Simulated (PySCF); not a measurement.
Gas-phase reaction: 2 H₃SiSiCl₃ = 3 SiHCl₂ + SiH₃

Computed with PySCF and rigid-rotor harmonic-oscillator thermochemistry at 1 bar. † marks an energy on the PBE0/def2-TZVP geometry and frequencies. MP2 freezes the core. Open shells (unrestricted): SiHCl₂ (multiplicity 2), SiH₃ (multiplicity 2); the rest are closed-shell singlets. H₃SiSiCl₃, SiHCl₂: computed as isolated molecules; such fragments, hydroxides, amides, oligomers or adducts are transient or little studied in the gas. MP2 isn't extrapolated to the basis-set limit.

```json
[
 {"level": "BLYP/def2-TZVP†", "ΔH°(298 K), kJ": "?"},
 {"level": "HF/def2-TZVP†", "ΔH°(298 K), kJ": "458"},
 {"level": "MP2/def2-SVP†", "ΔH°(298 K), kJ": "?"},
 {"level": "MP2/def2-TZVPP†", "ΔH°(298 K), kJ": "650"},
 {"level": "PBE0/def2-QZVP†", "ΔH°(298 K), kJ": "602"},
 {"level": "PBE0/def2-SVP†", "ΔH°(298 K), kJ": "620"},
 {"level": "ωB97M-V/def2-TZVP†", "ΔH°(298 K), kJ": "?"}
]
```

Q: Some entries are withheld; supply them.

A: 
- BLYP/def2-TZVP†, ΔH°(298 K), kJ: 549
- MP2/def2-SVP†, ΔH°(298 K), kJ: 626
- ωB97M-V/def2-TZVP†, ΔH°(298 K), kJ: 661
